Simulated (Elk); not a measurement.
# Optical response of NaScTe2

Wanted: where NaScTe2 starts to absorb, how strongly, and its refractive index.

Calculated with Elk 11.2.3 (patched build); DFT, PBE, all-electron APW+lo, Dirac cores, scalar-relativistic bands, independent-particle optical response without local fields.

### Step 1. The structure

It takes space group R-3m (No. 166, trigonal). The conventional cell has a = 4.222 Å, b = 4.222 Å, c = 22.534 Å, α = 90.00°, β = 90.00°, γ = 120.00°. Nearest to Te lie 3 Sc at 2.95 Å and 3 Na at 3.22 Å. Sc has 6 Te at 2.95 Å nearest. Na has 6 Te at 3.22 Å nearest. Farther neighbours and most contacts between anions are not listed.

### Step 2. Ground state

First the ground state: is it a metal or has it a gap?

This step: DFT, PBE, all-electron APW+lo, Dirac cores, scalar-relativistic bands, ground state (Elk 11.2.3 (patched build)).

Contents of elk.in:

```
tasks
  0
  120

xctype
  20

nempty
  14

lorbcnd
  .true.

rgkmax
  7.0

swidth
  0.0018375

maxscl
  100

epsengy
  1e-05

sppath
  './'

avec
  3.988928616321 2.303009010411 14.194621093343
  -3.988928616321 2.303009010411 14.194621093343
  0.000000000000 -4.606018020822 14.194621093343

atoms
  3
  'Te.in'
  2
  0.759900000000 0.759900000000 0.759900000000   0.000 0.000 0.000
  0.240100000000 0.240100000000 0.240100000000   0.000 0.000 0.000
  'Sc.in'
  1
  0.500000000000 0.500000000000 0.500000000000   0.000 0.000 0.000
  'Na.in'
  1
  0.000000000000 0.000000000000 0.000000000000   0.000 0.000 0.000

ngridk
  9 9 9
```

Launch:

```bash
$ OMP_NUM_THREADS=4 elk
```

Numbers of over 12 decimals in the logs are rounded to 6 here.

What it wrote:

```text
┌─────────────────────────┐
│ Elk code version 11.2.3 │
└─────────────────────────┘

All units are atomic (Hartree, Bohr, etc.)

┌─────────────────────────────────────────────────┐
│ Ground-state run starting from atomic densities │
└─────────────────────────────────────────────────┘

Lattice vectors :
   3.988928616       2.303009010       14.19462109
  -3.988928616       2.303009010       14.19462109
   0.000000000      -4.606018021       14.19462109

Reciprocal lattice vectors :
  0.7875780581      0.4547084039      0.1475485037
 -0.7875780581      0.4547084039      0.1475485037
  0.7598640543E-17 -0.9094168077      0.1475485037

Unit cell volume      :    782.3966029
Brillouin zone volume :   0.3170389704

Muffin-tin inner radius fraction :   0.1000000000E-01

Nuclei treated as point charges

Species : 1 (Te)
 parameters loaded from : Te.in
 name : tellurium
 nuclear charge    :   -52.00000000
 electronic charge :    52.00000000
 atomic mass :    232600.5708
 muffin-tin radius :    2.600000000
 number of radial points in muffin-tin :   1193
 inner part over the whole radius :   0.9992174838E-02
 number on inner part of muffin-tin    :    851
 approximate nuclear radius :   0.8944870508E-04
 number of mesh points to nuclear radius :    430
 atomic positions (lattice), magnetic fields (Cartesian) :
  1 :   0.25990000  0.25990000  0.25990000    0.00000000  0.00000000  0.00000000
  2 :  -0.25990000 -0.25990000 -0.25990000    0.00000000  0.00000000  0.00000000

Species : 2 (Sc)
 parameters loaded from : Sc.in
 name : scandium
 nuclear charge    :   -21.00000000
 electronic charge :    21.00000000
 atomic mass :    81949.61073
 muffin-tin radius :    2.400000000
 number of radial points in muffin-tin :    993
 inner part over the whole radius :   0.9898716403E-02
 number on inner part of muffin-tin    :    698
 approximate nuclear radius :   0.6711386133E-04
 number of mesh points to nuclear radius :    323
 atomic positions (lattice), magnetic fields (Cartesian) :
  1 :   0.00000000  0.00000000  0.00000000    0.00000000  0.00000000  0.00000000

Species : 3 (Na)
 parameters loaded from : Na.in
 name : sodium
 nuclear charge    :   -11.00000000
 electronic charge :    11.00000000
 atomic mass :    41907.78703
 muffin-tin radius :    2.200000000
 number of radial points in muffin-tin :    793
 inner part over the whole radius :   0.9883648912E-02
 number on inner part of muffin-tin    :    551
 approximate nuclear radius :   0.5574345702E-04
 number of mesh points to nuclear radius :    238
 atomic positions (lattice), magnetic fields (Cartesian) :
  1 :   0.50000000  0.50000000  0.50000000    0.00000000  0.00000000  0.00000000

Total number of atoms per unit cell :    4
Total muffin-tin volume :    249.7524272
 ratio of muffin-tin to unit cell volume :   0.3192146109

Spin treatment :
 spin-unpolarised

Number of Bravais lattice symmetries :   12
Number of crystal symmetries         :   12
Crystal has inversion symmetry
Real symmetric eigensolver will be used

k-point grid :      9     9     9
k-point offset :    0.000000000       0.000000000       0.000000000
k-point set is reduced with full crystal symmetry group
Total number of k-points :       85

Muffin-tin radius times maximum |G+k| :    7.000000000
 using average radius
Maximum |G+k| for APW functions       :    2.857142857
Maximum (1/2)|G+k|²                   :    4.081632653
Maximum |G| for potential and density :    12.00000000
Constant for pseudocharge density :    8
 order of it for each species :   15  15  15
 order of it for pair densities of each species (exact exchange by exxq0 0: 15) :   11   9   7
Radial integration step length :    1

G-vector grid sizes :     60    60    60
Number of G-vectors :    22813

Maximum angular momentum used for
 APW functions            :    8
 outer part of muffin-tin :    6
 inner part of muffin-tin :    2

Total nuclear charge    :   -136.0000000
Total core charge       :    84.00000000
Total valence charge    :    52.00000000
Total excess charge     :    0.000000000
Total electronic charge :    136.0000000

Effective Wigner radius, rₛ :    1.111560604

Number of empty states         :     56
Total number of valence states :     83
Total number of core states    :     84

Conduction state local-orbitals added automatically
Third-order local-orbitals added for an l without core states : F
Total number of local-orbitals :    247

Exchange-correlation functional :     20     0     0
 Perdew-Burke-Ernzerhof, Phys. Rev. Lett. 77, 3865 (1996)
 gradient requirement :    1
 generalised gradient approximation (GGA)

Smearing type :    3
 Fermi-Dirac
Smearing width :   0.1837500000E-02
Effective electronic temperature (K) :    580.2366081

Mixing type :    3
 Broyden mixing, J. Phys. A: Math. Gen. 17, L317 (1984)

Kohn-Sham potential initialised from atomic data

┌──────────────────────────────┐
│ Self-consistent loop started │
└──────────────────────────────┘

┌─────────────────┐
│ Loop number : 1 │
└─────────────────┘

Energies :
 Fermi                       :     0.74346031247595E-01
 sum of occupied eigenvalues :     -8803.9742035361
 electron kinetic            :      15308.785466768
 core electron kinetic       :      14868.636139968
 Coulomb                     :     -29424.423219155
 Coulomb potential           :     -23571.436427071
 nuclear-nuclear             :     -1291.9012390749
 electron-nuclear            :     -32715.433138000
 Hartree                     :      4582.9111579196
 Madelung                    :     -17638.705005620
 xc potential                :     -541.32324323309
 exchange                    :     -398.92726050077
 correlation                 :     -6.906441
 electron entropic           :    -0.39402486775203E-07
 total energy                :     -14521.471453739

Density of states at Fermi energy :   0.9480156993E-03
 (states/Hartree/unit cell)

Estimated indirect band gap :   0.3870654995E-01
 from k-point 1 to k-point 52
Estimated direct band gap   :   0.6446097217E-01
 at k-point 1

Charges :
 core                        :    84.00000000
 valence                     :    52.00000000
 interstitial                :    6.860080888
 muffin-tins (core leakage)
  species : 1 (Te)
   atom 1                    :    50.13799415     (  0.4096682941E-03)
   atom 2                    :    50.13799415     (  0.4096682941E-03)
  species : 2 (Sc)
   atom 1                    :    18.85228833     ( -0.2163100294E-06)
  species : 3 (Na)
   atom 1                    :    10.01164248     ( -0.9715866156E-07)
 total in muffin-tins        :    129.1399191
 total calculated charge     :    135.9985760
 total charge                :    136.0000000
 error                       :   0.1423975183E-02

┌─────────────────┐
│ Loop number : 2 │
└─────────────────┘

Energies :
 Fermi                       :     0.75141166650935E-01
 sum of occupied eigenvalues :     -8803.8593958151
 electron kinetic            :      15306.370693041
 core electron kinetic       :      14866.988085439
 Coulomb                     :     -29424.419719779
 Coulomb potential           :     -23571.452741520
 nuclear-nuclear             :     -1291.9012390749
 electron-nuclear            :     -32715.409766098
 Hartree                     :      4582.8912853941
 Madelung                    :     -17638.693349019
 xc potential                :     -538.77734733647
 exchange                    :     -398.92806751599
 correlation                 :     -6.906448
 electron entropic           :    -0.42855931901316E-07
 total energy                :     -14523.883542033

Density of states at Fermi energy :   0.1038785347E-02
 (states/Hartree/unit cell)

Estimated indirect band gap :   0.3837108950E-01
 from k-point 1 to k-point 52
Estimated direct band gap   :   0.6399979056E-01
 at k-point 1

Charges :
 core                        :    84.00000000
 valence                     :    52.00000000
 interstitial                :    6.859846413
 muffin-tins (core leakage)
  species : 1 (Te)
   atom 1                    :    50.13627403     (  0.4096535435E-03)
   atom 2                    :    50.13627403     (  0.4096535435E-03)
  species : 2 (Sc)
   atom 1                    :    18.85577711     ( -0.2163130173E-06)
  species : 3 (Na)
   atom 1                    :    10.01182842     ( -0.9715865623E-07)
 total in muffin-tins        :    129.1401536
 total calculated charge     :    135.9985759
 total charge                :    136.0000000
 error                       :   0.1424118679E-02

RMS change in Kohn-Sham potential (target) :   0.4660867499     (  0.1000000000E-05)
Absolute change in total energy (target)   :    2.412088294     (  0.1000000000E-04)

[... 14 loops left out ...]

┌──────────────────┐
│ Loop number : 17 │
└──────────────────┘

Energies :
 Fermi                       :     0.168555
 sum of occupied eigenvalues :     -8791.1622872077
 electron kinetic            :      15309.244205353
 core electron kinetic       :      14867.760151049
 Coulomb                     :     -29424.005898308
 Coulomb potential           :     -23571.224384594
 nuclear-nuclear             :     -1291.9012390749
 electron-nuclear            :     -32714.729559633
 Hartree                     :      4582.6249003992
 Madelung                    :     -17638.393706011
 xc potential                :     -529.18210796656
 exchange                    :     -398.97751882652
 correlation                 :     -6.906412
 electron entropic           :    -0.11872737744292E-05
 total energy                :     -14520.645625232

Density of states at Fermi energy :   0.4106539079E-01
 (states/Hartree/unit cell)

Estimated indirect band gap :   0.2483463519E-01
 from k-point 1 to k-point 52
Estimated direct band gap   :   0.4532714831E-01
 at k-point 1

Charges :
 core                        :    84.00000000
 valence                     :    52.00000000
 interstitial                :    6.806599042
 muffin-tins (core leakage)
  species : 1 (Te)
   atom 1                    :    50.08036469     (  0.4046106322E-03)
   atom 2                    :    50.08036469     (  0.4046106322E-03)
  species : 2 (Sc)
   atom 1                    :    19.00679574     ( -0.2163685959E-06)
  species : 3 (Na)
   atom 1                    :    10.02587584     ( -0.9715865357E-07)
 total in muffin-tins        :    129.1934010
 total calculated charge     :    135.9986023
 total charge                :    136.0000000
 error                       :   0.1397720796E-02

RMS change in Kohn-Sham potential (target) :   0.1503308517E-07 (  0.1000000000E-05)
Absolute change in total energy (target)   :   0.5041676559E-05 (  0.1000000000E-04)

Convergence targets achieved

┌──────────────────┐
│ Loop number : 18 │
└──────────────────┘

Energies :
 Fermi                       :     0.168555
 sum of occupied eigenvalues :     -8791.1622866999
 electron kinetic            :      15309.244205701
 core electron kinetic       :      14867.760151396
 Coulomb                     :     -29424.005898210
 Coulomb potential           :     -23571.224384532
 nuclear-nuclear             :     -1291.9012390749
 electron-nuclear            :     -32714.729559413
 Hartree                     :      4582.6249002779
 Madelung                    :     -17638.393705944
 xc potential                :     -529.18210786845
 exchange                    :     -398.97751881757
 correlation                 :     -6.906412
 electron entropic           :    -0.11872744120756E-05
 total energy                :     -14520.645624779

Density of states at Fermi energy :   0.4106541599E-01
 (states/Hartree/unit cell)

Estimated indirect band gap :   0.2483463281E-01
 from k-point 1 to k-point 52
Estimated direct band gap   :   0.4532714676E-01
 at k-point 1

Charges :
 core                        :    84.00000000
 valence                     :    52.00000000
 interstitial                :    6.806599028
 muffin-tins (core leakage)
  species : 1 (Te)
   atom 1                    :    50.08036469     (  0.4046106347E-03)
   atom 2                    :    50.08036469     (  0.4046106347E-03)
  species : 2 (Sc)
   atom 1                    :    19.00679575     ( -0.2163680080E-06)
  species : 3 (Na)
   atom 1                    :    10.02587584     ( -0.9715865623E-07)
 total in muffin-tins        :    129.1934010
 total calculated charge     :    135.9986023
 total charge                :    136.0000000
 error                       :   0.1397720817E-02

┌──────────────────────────────┐
│ Self-consistent loop stopped │
└──────────────────────────────┘

Warning : core states of species 1 leak from the muffin-tin :   0.4046106347E-03

Wrote STATE.OUT
```

Elapsed: 62 s, on 4 threads of Arm Neoverse V2, shared host; peak memory 0.32 GiB; 3.7 min of CPU time.

Numbers from this step:

- total energy: -14521 Ha
- Fermi energy: 4.587 eV
- DOS at the Fermi level: 0.001509 states/eV/cell
- gap on the k-mesh: 0.6758 eV
- direct gap on the mesh: 1.233 eV

There is a gap, 0.68 eV on this mesh (points off the mesh can give less), so no carriers' term is needed.

### Step 3. Independent particles

With the density converged, the vertical transitions are summed over the zone.

This step: DFT, PBE, all-electron APW+lo, Dirac cores, scalar-relativistic bands, independent-particle optical response without local fields (Elk 11.2.3 (patched build)).

Edit elk.in of step 2 so:

```diff
@@ -1,4 +1,7 @@
 tasks
-  0
-  120
+  121
+
+optcomp
+  1 1
+  3 3
 
@@ -17,9 +20,7 @@
 swidth
-  0.0018375
+  0.0036749
 
-maxscl
-  100
-
-epsengy
-  1e-05
+wplot
+  400 100 0
+  0.0 0.80849
```

Launch:

```bash
$ OMP_NUM_THREADS=4 elk
```

What it wrote:

```text
┌─────────────────────────────────┐
│ Elk code version 11.2.3 started │
└─────────────────────────────────┘

Info(readinput): the functional depends on the density's gradient
 muffin-tin radial points multiplied by    2.00000
 (not where nrmtscf is given)

┌────────────────────┐
│ Current task : 121 │
└────────────────────┘

Info(findsymcrys): atomic basis shift (lattice) :
  0.5000000000      0.5000000000      0.5000000000
See GEOMETRY.OUT for new atomic positions

Info(dielectric):
 dielectric tensor written to EPSILON_ij.OUT
 optical conductivity written to SIGMA_ij.OUT
 for components
  i = 1, j = 1
  i = 3, j = 3

┌──────────────────┐
│ Elk code stopped │
└──────────────────┘
```

Elapsed: 7.4 s, on 4 threads; peak memory 0.08 GiB; 29 s of CPU time.

Numbers from this step:

```
electronic dielectric constant ε∞, mean over x, y and z (by symmetry where fewer were run) : 10.58
centre of weight of the strongest loss peak in the window                                  : 15.05 eV
```

[end of part 1 of 2]

[Machine, clock and banner lines and Python warnings are left out of the logs.]

[Logs are printed without paths, hosts, clocks, repeated set-up lines and the standing remarks that a program may print on its own settings, such as how far it seeks lower states.]

[Hosts, paths, dates, database ids (printed as entryN), source tags and the programs' standing remarks are cut or masked in the printed files.]
